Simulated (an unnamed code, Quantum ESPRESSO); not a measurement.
## PbBrF (P1, 6 atoms in the cell) computed with different codes at matched settings

Self-consistent single point.

```
PbBrF
1.0
    4.18506     0.00000     0.00000
    0.00000     4.18506     0.00000
    0.00000     0.00000     7.66234
Pb Br F
2 2 2
Direct
  0.97602   0.52317   0.80846
  0.50347   0.01172   0.17919
  0.50457   0.98665   0.64816
  0.00816   0.51309   0.35639
  0.48375   0.47153   0.99898
  0.02402   0.99384   0.00882
```

Shared settings, as the unnamed code writes them: kpoints.mp_grid.grid = 4 4 2; scf.occupations.method = fixed. Potentials and cutoffs stand in the table.

| code | model | pressure (GPa) | largest force (eV/Å) | gap on the mesh (eV) | cutoff |
|---|---|---|---|---|---|
| unnamed code | PBEsol, PAW files made with PBE | -0.68 | 0.685 | 2.417 | 30.9 Ry |
| Quantum ESPRESSO | PBEsol, GBRV 1.5 ultrasoft (PBESOL) pseudopotentials | -0.83 | 0.660 | 2.413 | 40 Ry |

Size of the force on each atom (eV/Å): Sizes of forces hide their directions.

```
code                Pb1    Pb2    Br3    Br4     F5     F6
----------------  -----  -----  -----  -----  -----  -----
unnamed           0.322  0.685  0.230  0.230  0.523  0.531
Quantum ESPRESSO  0.308  0.660  0.233  0.232  0.517  0.526
```

Gaps are read on the mesh.

On the unnamed code's run: spin-orbit coupling is off.

The spread over the programs that give each value: pressure within 0.15 GPa; largest force within 0.025 eV/Å; gap on the mesh within 0.004 eV.

The unnamed code's pressure is given at a fixed set of plane waves, as the other plane-wave codes print theirs; with its correction for the finite basis it is -0.56 GPa.

The starting cell comes from a database of computed structures (which also holds hypothetical and non-ambient phases and stackings), without a prior relaxation at this level. Its atoms were displaced at random from the sites of space group no. 129.

Keys are those of the unnamed code.
